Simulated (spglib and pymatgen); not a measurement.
Space group I4mm (No. 107); a = b = 13.768 Å, c = 9.149 Å, α = β = γ = 90.00°

```json
[
 {"atom": "Dy", "site": "8d", "symmetry": ".m.", "x": "0.2206", "y": "0.5000", "z": "0.1102"},
 {"atom": "Dy", "site": "8c", "symmetry": "..m", "x": "0.2018", "y": "0.2018", "z": "0.1235"},
 {"atom": "Dy", "site": "2a", "symmetry": "4mm", "x": "0.0000", "y": "0.0000", "z": "0.5380"},
 {"atom": "Dy", "site": "2a", "symmetry": "4mm", "x": "0.0000", "y": "0.0000", "z": "0.0082"},
 {"atom": "In", "site": "16e", "symmetry": "1", "x": "0.1496", "y": "0.3579", "z": "0.3736"},
 {"atom": "In", "site": "8d", "symmetry": ".m.", "x": "0.0000", "y": "0.3829", "z": "0.1349"},
 {"atom": "In", "site": "8c", "symmetry": "..m", "x": "0.3688", "y": "0.3688", "z": "0.2760"},
 {"atom": "In", "site": "8d", "symmetry": ".m.", "x": "0.0000", "y": "0.1623", "z": "0.2812"},
 {"atom": "Pd", "site": "4b", "symmetry": "2mm.", "x": "0.0000", "y": "0.5000", "z": "0.3845"},
 {"atom": "Pd", "site": "8c", "symmetry": "..m", "x": "0.1608", "y": "0.1608", "z": "0.4668"},
 {"atom": "Pd", "site": "8d", "symmetry": ".m.", "x": "0.0000", "y": "0.2146", "z": "0.9737"}
]
```

Primitive lattice vectors (Å):
```
-6.8842   6.8842   4.5743
 6.8842  -6.8842   4.5743
 6.8842   6.8842  -4.5743
```

Q: Give the reciprocal lattice vectors (with 2π) and the volume of the Brillouin zone.

A: rows in 1/Å:
```
0.0000  0.4563  0.6868
0.4563  0.0000  0.6868
0.4563  0.4563  0.0000
```

Zone volume 0.2860 Å⁻³.

Q: Reduce the Γ-centred 3×3×3 Monkhorst–Pack mesh by symmetry and time reversal: how many points are left?

A: 6 of 27.

Coordinates from mp-1213298 of the Materials Project (computed, not measured). Worked out with spglib and pymatgen to 0.01 Å.
